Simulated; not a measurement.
Parameter sweep on a (001) slab of GeS (parent structure as set up here; 4 atoms in the cell)

```xyz
4
Lattice="3.1366 0.0000 0.0000 0.0000 3.1366 0.0000 0.0000 0.0000 16.6731" Properties=species:S:1:pos:R:3 pbc="T T T"
Ge     0.0000     0.0000     7.5577
Ge     0.0000     0.0000    10.6731
S      1.5683     1.5683     6.0000
S      1.5683     1.5683     9.1154
```

Base run A: PBE, self-consistent single point.

Its settings: kpoints.mp_grid.grid = 9 9 1; hamiltonian.xc = pbe; hamiltonian.pseudopotentials = {kind: paw} (the program's default PAW files); scf.occupations.method = methfessel_paxton; scf.occupations.width = 0.0073 Ry; efield.axis = 3; efield.dipole_correction = true.

The starting cell was generated: these elements placed on a structure prototype, without a prior relaxation; it need not be a known phase or ordering of this composition. The slab is cut from that crystal, and its faces are unrelaxed. Its lattice was rescaled in the plane by a random factor within 2.5 % of one. Spin polarisation is off, though cut faces can carry moments; the slab shows no gap. In the base run, forces exceed 1 eV/Å.

ΔF is the free energy per atom less that of run A. 

```tsv
run	change	ΔF (meV/atom)	largest force (eV/Å)
A	base	0.00	2.400
B	vacuum of 8 angstrom (first run: 12 Å); efield.axis: 3 → default; efield.dipole_correction: true → default	-6.6	2.387
C	vacuum of 12 angstrom (first run: 12 Å); efield.axis: 3 → default; efield.dipole_correction: true → default	-3.6	2.393
D	vacuum of 18 angstrom (first run: 12 Å); efield.axis: 3 → default; efield.dipole_correction: true → default	-2.2	2.396
E	efield.axis: 3 → default; efield.dipole_correction: true → default	-3.6	2.393
```

Run B against A: The free energy goes down by 6.6 meV/atom and the largest force goes from 2.400 to 2.387 eV/Å.

Run C against A: The free energy goes down by 3.6 meV/atom and the largest force moves little (2.400 to 2.393 eV/Å).

Run E against A: The free energy goes down by 3.6 meV/atom and the largest force moves little (2.400 to 2.393 eV/Å).

Keys are those of the program.
